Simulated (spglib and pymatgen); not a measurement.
**Ba₅P₉: one structure**

```cif
data_Ba40P72
_chemical_formula_sum 'Ba40 P72'
_space_group_name_H-M_alt 'Fdd2'
_space_group_IT_number 43
_space_group_name_Hall 'F 2 -2d'
_cell_length_a 15.78443
_cell_length_b 19.17926
_cell_length_c 10.38484
_cell_angle_alpha 90.000
_cell_angle_beta 90.000
_cell_angle_gamma 90.000
loop_
_atom_site_label
_atom_site_type_symbol
_atom_site_symmetry_multiplicity
_atom_site_Wyckoff_symbol
_atom_site_fract_x
_atom_site_fract_y
_atom_site_fract_z
_atom_site_occupancy
Ba1 Ba 16 b 0.01360 0.18260 0.17960 1
Ba2 Ba 8 a 0.00000 0.00000 0.41180 1
Ba3 Ba 16 b 0.26600 0.14080 0.02520 1
P1 P 16 b 0.03800 0.32250 0.00250 1
P2 P 16 b 0.11300 0.02790 0.13980 1
P3 P 16 b 0.35500 0.00980 0.15280 1
P4 P 8 a 0.00000 0.00000 0.02680 1
P5 P 16 b 0.09880 0.17660 0.46870 1
```

Q: List the strongest reflections for Co Kα radiation (λ = 1.79026 Å).

A: Simulated powder pattern, Co Kα, λ = 1.79026 Å (kinematic, ideal powder, no thermal factors, no anomalous dispersion; the 30 strongest lines at most, above 1 %, up to 2θ = 90°):

| 2θ (°) | I/Imax (%) | hkl |
|---|---|---|
| 22.61 | 12 | (022) |
| 23.82 | 39 | (202) |
| 26.22 | 75 | (400) |
| 27.37 | 25 | (331) |
| 28.40 | 13 | (420) |
| 29.57 | 100 | (151) |
| 31.19 | 48 | (113) |
| 32.31 | 69 | (242) |
| 34.85 | 63 | (133) |
| 34.89 | 90 | (422) |
| 35.08 | 83 | (351) |
| 35.17 | 22 | (260) |
| 36.48 | 39 | (313) |
| 38.40 | 12 | (062) |
| 39.72 | 14 | (333) |
| 44.32 | 41 | (551) |
| 44.85 | 13 | (602) |
| 46.17 | 23 | (044) |
| 46.24 | 18 | (622) |
| 48.22 | 20 | (533) |
| 50.26 | 17 | (642) |
| 50.50 | 25 | (282) |
| 50.89 | 19 | (731) |
| 51.26 | 15 | (191) |
| 53.96 | 15 | (800) |
| 54.57 | 26 | (264) |
| 55.51 | 12 | (315) |
| 57.41 | 16 | (2 10 0) |
| 68.05 | 13 | (664) |
| 80.76 | 15 | (286) |

Coordinates from mp-567378 of the Materials Project (computed, not measured). Worked out with spglib and pymatgen to 0.01 Å.
